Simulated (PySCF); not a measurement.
H5Si2, SMILES [SiH2-][SiH3], charge -1. The structure is a stationary point at PBE0-D3(BJ)/def2-SVPD.

Calculation: PBE0-D3(BJ)/def2-SVPD (PySCF).

Harmonic wavenumbers (cm⁻¹): 166, 384, 388, 394, 662, 692, 893, 927, 956, 958, 1948, 1949, 2054, 2084, 2091. Rotational constants (GHz): 49.31, 5.202, 5.174; symmetry number 1.

Question: Work out the zero-point energy and the ideal-gas rigid-rotor harmonic-oscillator thermochemistry at 298.15 K and 1 atm.

Answer: ZPE = ½ Σ hcν = ½ × 16545 cm⁻¹ = 23.65 kcal/mol. H − E(el) = 27.29 kcal/mol. Entropy in cal/(mol K): translation 38.25, rotation 23.01, vibration 6.67, total 67.93. G − E(el) = 7.03 kcal/mol. Cp = 17.95 cal/(mol K).
